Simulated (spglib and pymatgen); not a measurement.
This cell was written in a non-standard basis with a shifted origin.

```yaml
crystal:
  lattice:
    - [-2.50825, -12.97701, -14.63558]
    - [-5.53483, -14.06834, -6.29714]
    - [-6.19114, -13.30926, -13.16919]
  atoms:
    - { symbol: Mn, position: [0.64809, 0.48981, 0.54044] }
    - { symbol: Mn, position: [0.14809, 0.98981, 0.04044] }
    - { symbol: Sb, position: [0.75883, 0.83416, 0.96248] }
    - { symbol: Sb, position: [0.53735, 0.14546, 0.11840] }
    - { symbol: Sb, position: [0.66248, 0.14648, 0.24149] }
    - { symbol: Sb, position: [0.63370, 0.83314, 0.83939] }
    - { symbol: Se, position: [0.31087, 0.98906, 0.20472] }
    - { symbol: Se, position: [0.84580, 0.34409, 0.02959] }
    - { symbol: Se, position: [0.45038, 0.63553, 0.05129] }
    - { symbol: Se, position: [0.21037, 0.66020, 0.76194] }
    - { symbol: Se, position: [0.96692, 0.79755, 0.24379] }
    - { symbol: Se, position: [0.98531, 0.99056, 0.87616] }
    - { symbol: Se, position: [0.32926, 0.18207, 0.83709] }
    - { symbol: Se, position: [0.08581, 0.31942, 0.31894] }
```

Question: Find the space group, the conventional cell and the occupied Wyckoff positions.

Answer: Monoclinic, point group 2/m, Pearson symbol mS28; the primitive cell holds 14 atoms. Sites, in one of the equivalent choices of origin:

Space group C2/m (No. 12); a = 13.308 Å, b = 3.978 Å, c = 15.887 Å, α = 90.00°, β = 114.68°, γ = 90.00°

| atom | site | symmetry | x | y | z |
|---|---|---|---|---|---|
| Mn | 2a | 2/m | 0.0000 | 0.0000 | 0.0000 |
| Mn | 2c | 2/m | 0.5000 | 0.5000 | 0.5000 |
| Sb | 4i | m | 0.3577 | 0.0000 | 0.6279 |
| Sb | 4i | m | 0.2664 | 0.5000 | 0.1229 |
| Se | 4i | m | 0.0111 | 0.0000 | 0.6701 |
| Se | 4i | m | 0.3434 | 0.0000 | 0.4589 |
| Se | 4i | m | 0.3919 | 0.0000 | 0.0458 |
| Se | 4i | m | 0.1635 | 0.0000 | 0.1737 |

Coordinates from mp-1210700 of the Materials Project (computed, not measured). Analysis: spglib and pymatgen, 0.01 Å.
